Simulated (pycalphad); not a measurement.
Phase fractions of Sn-16.64Al (at.%)

All values are pycalphad results on the COST 507 light-alloy database (1999) (1 atm), not direct measurements. These are 1990s assessments: newer ones move some temperatures and phases. Phase fractions are per mole of atoms.

| T (°C) | liquid | fcc | bct (Sn) |
|---|---|---|---|
| 377 | 0.921 | 0.079 | - |
| 357 | 0.905 | 0.095 | - |
| 337 | 0.892 | 0.108 | - |
| 317 | 0.881 | 0.119 | - |
| 297 | 0.871 | 0.129 | - |
| 277 | 0.864 | 0.136 | - |
| 257 | 0.857 | 0.143 | - |
| 237 | 0.852 | 0.148 | - |
| 217 | - | 0.159 | 0.841 |
| 197 | - | 0.161 | 0.839 |
| 177 | - | 0.162 | 0.838 |
| 157 | - | 0.163 | 0.837 |
| 137 | - | 0.164 | 0.836 |
| 117 | - | 0.165 | 0.835 |
| 97 | - | 0.165 | 0.835 |
| 77 | - | 0.166 | 0.834 |
| 57 | - | 0.166 | 0.834 |
| 37 | - | 0.166 | 0.834 |
